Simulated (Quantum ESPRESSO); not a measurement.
# Quadrupole interaction in GeTe(PbSe)2

```
CELL_PARAMETERS angstrom
      4.32053     0.00000     0.00000
     -2.16027     3.74169     0.00000
      0.00000     0.00000    10.83392
ATOMIC_POSITIONS crystal
  Ge 0.00000 0.00000 0.00620
  Te 0.66667 0.33333 0.86465
  Pb 0.66667 0.33333 0.31332
  Pb 0.33333 0.66667 0.65422
  Se 0.33333 0.66667 0.16037
  Se 0.00000 0.00000 0.50123
```
The geometry is a computed Materials Project entry, not a measured one. It is GeTe(PbSe)2 in P3m1; whether this form has been observed was not checked. Stability against distortions was not tested.

Principal values are ordered |Vxx| ≤ |Vyy| ≤ |Vzz|, η = (Vxx − Vyy)/Vzz, and C_Q = eQVzz/h is given by its size. Cores are frozen. Te, Pb, Se had no test against all-electron runs. Spin–orbit coupling is left out, a limit on Te, Pb.

Quadrupole moments taken as inputs (sizes, barn, from the tables of PySCF and pymatgen): ⁷³Ge 0.196.

What do the calculations give at each independent site (field gradients by a PBE PAW density (pw.x of a modified build of Quantum ESPRESSO, JTH datasets) with the all-electron reconstruction of Petrilli and co-workers, 20 Ha, k-mesh 6×6×2 through Γ)?


| site | site symmetry | Vzz (10²¹ V/m²) | η_Q | ∣C_Q∣ (MHz) |
|---|---|---|---|---|
| Ge (atom 1) | 3m | under 0.2 | – | under 0.92 (⁷³Ge) |
| Te (atom 2) | 3m | -1.15 | 0.00 | – |
| Pb1 (atom 3) | 3m | 0.51 | 0.00 | – |
| Pb2 (atom 4) | 3m | -1.98 | 0.00 | – |
| Se1 (atom 5) | 3m | -2.09 | 0.00 | – |
| Se2 (atom 6) | 3m | 0.97 | 0.00 | – |
